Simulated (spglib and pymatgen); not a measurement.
ZrSn2 in Fddd

Space group Fddd, origin choice 1 (No. 70); a = 5.705 Å, b = 9.662 Å, c = 9.942 Å, α = 90.00°, β = 90.00°, γ = 90.00°

```
atom  site  symmetry       x       y       z
----  ----  --------  ------  ------  ------
Zr      8b       222  0.5000  0.5000  0.5000
Sn     16f       .2.  0.0000  0.1692  0.0000
```

Question: Generate every atomic position in the conventional cell.

Answer: 24 atoms, in fractional coordinates:

```
atom       x       y       z
----  ------  ------  ------
Zr    0.0000  0.0000  0.5000
Zr    0.0000  0.5000  0.0000
Zr    0.2500  0.2500  0.7500
Zr    0.2500  0.7500  0.2500
Zr    0.5000  0.0000  0.0000
Zr    0.5000  0.5000  0.5000
Zr    0.7500  0.2500  0.2500
Zr    0.7500  0.7500  0.7500
Sn    0.0000  0.1692  0.0000
Sn    0.0000  0.3308  0.5000
Sn    0.0000  0.6692  0.5000
Sn    0.0000  0.8308  0.0000
Sn    0.2500  0.0808  0.2500
Sn    0.2500  0.4192  0.2500
Sn    0.2500  0.5808  0.7500
Sn    0.2500  0.9192  0.7500
Sn    0.5000  0.1692  0.5000
Sn    0.5000  0.3308  0.0000
Sn    0.5000  0.6692  0.0000
Sn    0.5000  0.8308  0.5000
Sn    0.7500  0.0808  0.7500
Sn    0.7500  0.4192  0.7500
Sn    0.7500  0.5808  0.2500
Sn    0.7500  0.9192  0.2500
```

Coordinates from mp-755328 of the Materials Project (computed, not measured). (spglib and pymatgen; tolerance 0.01 Å.)
